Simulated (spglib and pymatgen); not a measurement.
# Cs$_{2}$WO$_{4}$ structure problem

```
CELL_PARAMETERS angstrom
      8.55938     0.00000     0.00000
      0.00000     6.57682     0.00000
      0.00000     0.00000    11.66289
ATOMIC_POSITIONS crystal
  Cs 0.00955 0.75000 0.29275
  Cs 0.99045 0.25000 0.70725
  Cs 0.49045 0.25000 0.79275
  Cs 0.50955 0.75000 0.20725
  Cs 0.32980 0.75000 0.58268
  Cs 0.67020 0.25000 0.41732
  Cs 0.17020 0.25000 0.08268
  Cs 0.82980 0.75000 0.91732
  W  0.77508 0.75000 0.57933
  W  0.22492 0.25000 0.42067
  W  0.72492 0.25000 0.07933
  W  0.27508 0.75000 0.92067
  O  0.98392 0.75000 0.58121
  O  0.01608 0.25000 0.41879
  O  0.51608 0.25000 0.08121
  O  0.48392 0.75000 0.91879
  O  0.70464 0.75000 0.43439
  O  0.29536 0.25000 0.56561
  O  0.79536 0.25000 0.93439
  O  0.20464 0.75000 0.06561
  O  0.70295 0.52691 0.64990
  O  0.29705 0.47309 0.35010
  O  0.79705 0.47309 0.14990
  O  0.20295 0.52691 0.85010
  O  0.20295 0.97309 0.85010
  O  0.79705 0.02691 0.14990
  O  0.29705 0.02691 0.35010
  O  0.70295 0.97309 0.64990
```

Q: What is the symmetry of this crystal? Give space group, standard cell and sites.

A: Orthorhombic, point group mmm, Pearson symbol oP28; the primitive cell holds 28 atoms. Sites, in one of the equivalent choices of origin:

Space group Pnma (No. 62); a = 8.5594 Å, b = 6.5768 Å, c = 11.6629 Å, α = β = γ = 90.00°

```
atom  site  symmetry       x       y       z
----  ----  --------  ------  ------  ------
Cs      4c       .m.  0.0095  0.7500  0.2928
Cs      4c       .m.  0.1702  0.2500  0.0827
W       4c       .m.  0.2249  0.2500  0.4207
O       4c       .m.  0.0161  0.2500  0.4188
O       4c       .m.  0.2046  0.7500  0.0656
O       8d         1  0.2971  0.0269  0.3501
```

Structure: Materials Project mp-1193656, relaxed with DFT. Analysis: spglib and pymatgen, 0.01 Å.
